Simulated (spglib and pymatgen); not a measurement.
Be$_{4}$CrMo structure problem

This cell was written in a non-standard basis with a shifted origin.

```xyz
12
Lattice="0.0000 0.0000 -7.1030 2.1719 3.7619 -7.1030 4.3439 0.0000 7.1030" Properties=species:S:1:pos:R:3 pbc="T T T"
Be     3.7568     3.0998    -4.2078
Be     2.6491     3.7393    -9.4784
Be     3.7568     3.0998    -7.7594
Be     2.6491     2.4603    -6.0404
Be     4.8643     2.4603    -6.0404
Be     1.5848     0.6168    -6.0404
Be     4.8643     3.7393    -9.4784
Be     3.7567     1.8209    -2.3753
Cr     1.5848     1.8459    -8.1845
Cr     3.7567     0.5919    -0.2313
Mo     3.7567     0.5919     2.4279
Mo     1.5848     1.8459    -3.7406
```

### Question
Find the space group, the conventional cell and the occupied Wyckoff positions.

### Answer
Trigonal, point group -3m, Pearson symbol hP12; the primitive cell holds 12 atoms. Sites, in one of the equivalent choices of origin:

Space group P-3m1 (No. 164); a = 4.344 Å, b = 4.344 Å, c = 7.103 Å, α = 90.00°, β = 90.00°, γ = 120.00°

| atom | site | symmetry | x | y | z |
|---|---|---|---|---|---|
| Be | 1b | -3m. | 0.0000 | 0.0000 | 0.5000 |
| Be | 1a | -3m. | 0.0000 | 0.0000 | 0.0000 |
| Be | 6i | .m. | 0.3400 | 0.1700 | 0.2580 |
| Cr | 2d | 3m. | 0.3333 | 0.6667 | 0.4402 |
| Mo | 2d | 3m. | 0.3333 | 0.6667 | 0.0658 |

The structure is the DFT-relaxed one (GGA, GGA+U or r2SCAN) of Materials Project entry mp-1227375. Worked out with spglib and pymatgen to 0.01 Å.
